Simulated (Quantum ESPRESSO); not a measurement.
## ZnO (changed cell): field gradients at the nuclei

```
CELL_PARAMETERS angstrom
      0.00000     2.30205     2.26786
      2.26786     0.00000     2.26786
      2.26786     2.30205     0.00000
ATOMIC_POSITIONS crystal
  Zn 0.00000 0.00000 0.00000
  O  0.75000 0.75000 0.75000
```
The cell was made here from a computed Materials Project entry: strained by +1 % along the cube axis and by -0.5 % across it, atoms relaxed (PBE without dispersion, pw.x of a modified build of Quantum ESPRESSO, symmetry kept). The parent is ZnO in F-43m; whether this form has been observed was not checked. Stability against distortions was not tested.

Principal values are ordered |Vxx| ≤ |Vyy| ≤ |Vzz|, η = (Vxx − Vyy)/Vzz, and C_Q = eQVzz/h is given by its size. Cores are frozen. Against all-electron runs on small test molecules, this scheme's |Vzz| missed by +4 % on Zn, −2 to +6 % on O.

Quadrupole moments taken as inputs (sizes, barn, from the tables of PySCF and pymatgen): ⁶⁷Zn 0.15, ¹⁷O 0.0256.

**Question.** What do the calculations give at each independent site (field gradients by a PBE PAW density (pw.x of Quantum ESPRESSO, JTH datasets) with the all-electron reconstruction of Petrilli and co-workers, 22.5 Ha, k-mesh 8×8×8 through Γ)?

**Answer.** 
| site | site symmetry | Vzz (10²¹ V/m²) | η_Q | ∣C_Q∣ (MHz) |
|---|---|---|---|---|
| Zn (atom 1) | -4m2 | -0.32 | 0.00 | 1.15 (⁶⁷Zn) |
| O (atom 2) | -4m2 | 0.23 | 0.00 | 0.14 (¹⁷O) |
